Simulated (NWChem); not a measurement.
System meant: C2H8SSi; SMILES C[SiH2]SC

Input file for NWChem:

```
start job
memory heap 200 mb stack 900 mb global 1100 mb
geometry units angstroms noautoz
  Si    -0.529513     0.916540     0.270059
  C      0.863505     1.956161    -0.439371
  S     -0.492250    -1.123356    -0.398470
  C      1.049009    -1.707050     0.380061
  H     -1.857104     1.426569    -0.184202
  H     -0.466022     0.954228     1.766556
  H      0.833495     1.944793    -1.539254
  H      0.772912     2.999818    -0.097810
  H      1.846872     1.581145    -0.116540
  H      1.933655    -1.201035    -0.032026
  H      1.021917    -1.577815     1.471826
  H      1.127601    -2.779768     0.157040
end
basis spherical
  * library def2-svp
end
dft
  xc b3lyp
  iterations 4
  mulliken
end
task dft energy
```

End of the output:

```
    Atom       Charge   Shell Charges
 -----------   ------   -------------------------------------------------------
    1 Si  14    13.60   2.00  1.93  0.68  0.34  5.82  1.31  1.17  0.36
    2 C    6     6.26   1.96  0.59  0.34  1.90  1.42  0.05
    3 S   16    15.96   2.00  1.95  0.98  0.66  5.81  1.93  2.54  0.07
    4 C    6     6.16   1.96  0.60  0.34  1.86  1.33  0.07
    5 H    1     1.10   0.65  0.42  0.02
    6 H    1     1.11   0.65  0.43  0.02
    7 H    1     0.96   0.63  0.27  0.07
    8 H    1     0.96   0.63  0.27  0.07
    9 H    1     0.97   0.63  0.27  0.07
   10 H    1     0.98   0.64  0.27  0.07
   11 H    1     0.98   0.64  0.27  0.07
   12 H    1     0.97   0.64  0.26  0.07

 center of mass
 --------------
 x =  -0.10326391 y =  -0.06811228 z =  -0.02886527

 moments of inertia (a.u.)
 ------------------
         690.392412890540          -0.000000000000           0.000000000000
          -0.000000000000         253.354459062036          -0.000000000000
           0.000000000000          -0.000000000000         810.789977760201

     Multipole analysis of the density
     ---------------------------------

     L   x y z        total         alpha         beta         nuclear
     -   - - -        -----         -----         ----         -------
     0   0 0 0     -0.000000    -25.000000    -25.000000     50.000000

     1   1 0 0      0.665815      0.332908      0.332908     -0.000000
     1   0 1 0      0.221482      0.110741      0.110741     -0.000000
     1   0 0 1      0.146216      0.073108      0.073108     -0.000000

     2   2 0 0    -31.232544    -75.031952    -75.031952    118.831360
     2   1 1 0     -1.572502      2.179936      2.179936     -5.932374
     2   1 0 1      0.197500      0.692883      0.692883     -1.188266
     2   0 2 0    -29.524458   -197.527123   -197.527123    365.529788
     2   0 1 1     -0.825014      3.239098      3.239098     -7.303210
     2   0 0 2    -32.020724    -39.555431    -39.555431     47.090137

 ------------------------------------------------------------------------
 dft energy failed                                                                                  0
 ------------------------------------------------------------------------
 ------------------------------------------------------------------------
  current input line :
    25: task dft energy
 ------------------------------------------------------------------------
 ------------------------------------------------------------------------
 This type of error is most commonly associated with calculations not reaching convergence criteria
 ------------------------------------------------------------------------
 For more information see the NWChem manual at https://nwchemgit.github.io

0:dft energy failed:Received an Error in Communication
```

Question: Can this run be used? If not, why, and what is the fix?

Answer: The run did not converge; its last values are not results. Cause: the SCF was allowed too few iterations. This input runs:
```
start job
memory heap 200 mb stack 900 mb global 1100 mb
geometry units angstroms noautoz
  Si    -0.529513     0.916540     0.270059
  C      0.863505     1.956161    -0.439371
  S     -0.492250    -1.123356    -0.398470
  C      1.049009    -1.707050     0.380061
  H     -1.857104     1.426569    -0.184202
  H     -0.466022     0.954228     1.766556
  H      0.833495     1.944793    -1.539254
  H      0.772912     2.999818    -0.097810
  H      1.846872     1.581145    -0.116540
  H      1.933655    -1.201035    -0.032026
  H      1.021917    -1.577815     1.471826
  H      1.127601    -2.779768     0.157040
end
basis spherical
  * library def2-svp
end
dft
  xc b3lyp
  iterations 150
  mulliken
end
task dft energy
```
It converges to -768.50333 Ha (B3LYP/def2-SVP).
